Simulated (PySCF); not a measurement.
Gas-phase reaction: H₃SiGeH₃ + SiH₂ → GeH₂ + 2 SiH₃

Computed with PySCF and rigid-rotor harmonic-oscillator thermochemistry at 1 bar. † marks an energy on the PBE0/def2-TZVP geometry and frequencies; other levels use their own. MP2 and CCSD(T) freeze the core. 6-31G* has spherical d functions here. Open shells (unrestricted): SiH₃ (multiplicity 2); the rest are closed-shell singlets. B3LYP is the form with VWN-RPA correlation. Ge: all electrons, no relativistic terms. GeH₂: computed as isolated molecules; such fragments, hydroxides, amides, oligomers or adducts are transient or little studied in the gas. MP2 isn't extrapolated to the basis-set limit; its ΔH°(298 K) is 248.7 kJ in def2-SVP and 267.8 kJ in def2-TZVPP. CCSD(T) isn't extrapolated to the basis-set limit; its ΔH°(298 K) is 249.3 kJ in def2-SVP and 269.5 kJ in def2-TZVPP. The harmonic model lacks anharmonicity and excited electronic states, which grow with temperature; levels with a mode under 35 cm⁻¹ are left out. Internal rotation in H₃SiGeH₃ is treated as a harmonic vibration of one conformer, which makes the entropy rough.

ΔH° and ΔS° at 298 K: B3LYP/6-31G* 233 kJ, 154 J/K; CCSD(T)/def2-TZVPP† 270 kJ, 154 J/K; HF/6-31G* 177 kJ, 156 J/K; HF/def2-TZVP† 166 kJ, 154 J/K; MP2/def2-TZVPP† 268 kJ, 154 J/K; PBE0/def2-SVP† 250 kJ, 154 J/K.

Q: With the heat capacities included, give log10 K (1 bar) at 500, 600, 1400, 1600, 1800 K from B3LYP/6-31G*, CCSD(T)/def2-TZVPP†, HF/6-31G*, HF/def2-TZVP†, MP2/def2-TZVPP†, PBE0/def2-SVP†.

A: 
```json
[
 {"T (K)": "500", "B3LYP/6-31G*": "-16.3", "CCSD(T)/def2-TZVPP†": "-20.1", "HF/6-31G*": "-10.3", "HF/def2-TZVP†": "-9.4", "MP2/def2-TZVPP†": "-19.9", "PBE0/def2-SVP†": "-18.1"},
 {"T (K)": "600", "B3LYP/6-31G*": "-12.3", "CCSD(T)/def2-TZVPP†": "-15.5", "HF/6-31G*": "-7.3", "HF/def2-TZVP†": "-6.5", "MP2/def2-TZVPP†": "-15.3", "PBE0/def2-SVP†": "-13.8"},
 {"T (K)": "1400", "B3LYP/6-31G*": "-1.0", "CCSD(T)/def2-TZVPP†": "-2.4", "HF/6-31G*": "1.2", "HF/def2-TZVP†": "1.5", "MP2/def2-TZVPP†": "-2.3", "PBE0/def2-SVP†": "-1.7"},
 {"T (K)": "1600", "B3LYP/6-31G*": "0.0", "CCSD(T)/def2-TZVPP†": "-1.2", "HF/6-31G*": "2.0", "HF/def2-TZVP†": "2.2", "MP2/def2-TZVPP†": "-1.1", "PBE0/def2-SVP†": "-0.6"},
 {"T (K)": "1800", "B3LYP/6-31G*": "0.8", "CCSD(T)/def2-TZVPP†": "-0.3", "HF/6-31G*": "2.6", "HF/def2-TZVP†": "2.7", "MP2/def2-TZVPP†": "-0.2", "PBE0/def2-SVP†": "0.3"}
]
```
